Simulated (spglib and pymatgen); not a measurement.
Simulated powder pattern, Cu Kα1, λ = 1.54056 Å (kinematic, ideal powder, no thermal factors, no anomalous dispersion; the 14 strongest lines at most, above 1 %, up to 2θ = 90°):

| 2θ (°) | I/Imax (%) |
|---|---|
| 18.96 | 53 |
| 31.21 | 95 |
| 36.77 | 100 |
| 38.47 | 5.6 |
| 44.72 | 6.5 |
| 48.98 | 14 |
| 55.54 | 37 |
| 59.23 | 33 |
| 65.09 | 22 |
| 68.48 | 10 |
| 73.95 | 16 |
| 77.16 | 11 |
| 78.23 | 2.0 |
| 85.56 | 5.9 |

**Question.** To which candidate does the pattern belong?
A. LaPrAl4, F-43m (No. 216), a = b = c = 8.0993 Å, α = β = γ = 90.00°
B. PrAlCu4, P-6m2 (No. 187), a = b = 5.3428 Å, c = 4.0288 Å, α = β = 90.00°, γ = 120.00°
C. LaErAl4, F-43m (No. 216), a = b = c = 7.9935 Å, α = β = γ = 90.00°
D. PrNdAl4, F-43m (No. 216), a = b = c = 8.0400 Å, α = β = γ = 90.00°

**Answer.** A, LaPrAl4, F-43m (No. 216), a = b = c = 8.0993 Å, α = β = γ = 90.00°

Other candidates: LaErAl4, DFT-relaxed, Materials Project mp-1222875; PrNdAl4, DFT-relaxed, Materials Project mp-1219707; PrAlCu4, DFT-relaxed, Materials Project mp-1219691.

The structure is the DFT-relaxed one (GGA, GGA+U or r2SCAN) of Materials Project entry mp-1222762. (spglib and pymatgen; tolerance 0.01 Å.)
